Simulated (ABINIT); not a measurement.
ABINIT 10.0.3, DFT, PBE, plane waves, JTH v2.0 PBE PAW: SnAs, atoms displaced (from the phase in space group 225, mp-2182), 2 atoms. Basis and mesh were picked for this test and aren't claimed converged.

```yaml
cell: 4.07, 4.07, 4.07 Å; 60, 60, 60°
distance_to_the_nearest_atom: 2.83 to 2.83 Å
task: scf
ecut: 15 Ha
pawecutdg: 30 Ha
nband: 24
k mesh (ngkpt): 6×6×6
shiftk: 0×0×0
nstep: 100
tolvrs: 1e-09
occopt: 7
tsmear: 0.002 Ha
prtwf: 0
prtden: 0
paral_kgb: 1
ranks over k-points and spins (np_spkpt): 2
ranks over bands (npband): 1
ranks over FFT planes (npfft): 1
bands a rank in one block (bandpp): 24
wfoptalg: 114
nline: 4 (default)
kptopt: 1 (default)
k-points after symmetry: 112
bands: 24
symmetry_operations: 1
```

Settings of this run: diemac = 12, diemix = 0.2, iscf = 17, dielng = 1.07748, npulayit = 7, iprcel = 0; 2 ranks.

```tsv
iteration	deltaE (Ha)	residm	nres2
1	-1.836E+02	3.211E-04	6.749E-01
2	1.697E-03	4.037E-06	4.196E-01
3	1.669E-03	8.210E-06	5.413E-02
4	-6.451E-06	3.471E-07	2.139E-03
5	-1.047E-05	5.593E-08	7.194E-04
6	-3.369E-06	1.383E-08	1.772E-04
7	-3.715E-06	1.062E-08	5.663E-05
8	-2.116E-06	1.826E-09	3.553E-05
9	-1.372E-06	1.706E-09	1.989E-05
10	-8.412E-07	1.311E-10	1.288E-05
11	-5.504E-07	1.551E-10	8.132E-06
12	-3.451E-07	2.545E-11	5.198E-06
13	-2.233E-07	1.360E-11	3.341E-06
14	-1.433E-07	2.959E-12	2.150E-06
15	-9.218E-08	1.226E-12	1.387E-06
16	-6.312E-08	8.669E-13	8.764E-07
17	-3.843E-08	3.436E-13	5.617E-07
18	-2.440E-08	9.344E-14	3.605E-07
19	-1.569E-08	2.578E-14	2.295E-07
20	-9.944E-09	9.311E-15	1.472E-07
21	-6.434E-09	7.288E-15	9.405E-08
22	-4.068E-09	3.933E-15	6.021E-08
23	-2.582E-09	2.214E-15	3.861E-08
24	-1.646E-09	2.152E-15	2.457E-08
25	-1.057E-09	9.155E-16	1.572E-08
26	-6.747E-10	7.965E-17	1.007E-08
27	-4.302E-10	1.243E-16	6.455E-09
28	-2.755E-10	2.974E-16	4.112E-09
29	-1.770E-10	1.307E-16	2.643E-09
30	-1.127E-10	5.904E-18	1.692E-09
31	-7.245E-11	9.330E-18	1.087E-09
32	-4.570E-11	2.794E-18	6.987E-10
```

It converged after 32 SCF iterations.

**Question.** Which change of one setting makes this cycle converge in far fewer steps?

**Answer.** One answer among several that fit: diemix = 0.7 (default) (8 SCF iterations) or diemix = 1 (9 SCF iterations), all else kept. The first change moves the result by: energy under 0.001 meV/atom, forces (largest component) 0.0029 meV/Å, pressure under 0.001 GPa. Counts are of single runs.
